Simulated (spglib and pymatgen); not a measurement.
## NdNiSnH2: a form to analyse

An unreduced description of a crystal follows.

```
NdNiSnH2
1.0
    3.59455    -4.08812     5.32272
    5.63971     6.38788    -4.34745
    0.81408    -0.86290     4.23253
H Nd Ni Sn
4 2 2 2
Direct
  0.17975   0.72378   0.36966
  0.84641   0.22378   0.86966
  0.17975   0.34760   0.99348
  0.84641   0.84760   0.49348
  0.51308   0.78569   0.43157
  0.51308   0.28569   0.93157
  0.84641   0.03569   0.68157
  0.17975   0.53569   0.18157
  0.17975   0.03569   0.68157
  0.84641   0.53569   0.18157
```

Q: What is the symmetry of this crystal? Give space group, standard cell and sites.

A: Hexagonal, point group 6/mmm, Pearson symbol hP10; the primitive cell holds 10 atoms. Sites, in one of the equivalent choices of origin:

Space group P6₃/mmc (No. 194); a = b = 4.3956 Å, c = 8.4965 Å, α = β = 90.00°, γ = 120.00°

```csv
atom,site,symmetry,x,y,z
Nd,2a,-3m.,0.0000,0.0000,0.0000
Ni,2d,-6m2,0.6667,0.3333,0.2500
Sn,2c,-6m2,0.3333,0.6667,0.2500
H,4f,3m.,0.6667,0.3333,0.0619
```

Coordinates from mp-510582 of the Materials Project (computed, not measured). (spglib and pymatgen; tolerance 0.01 Å.)
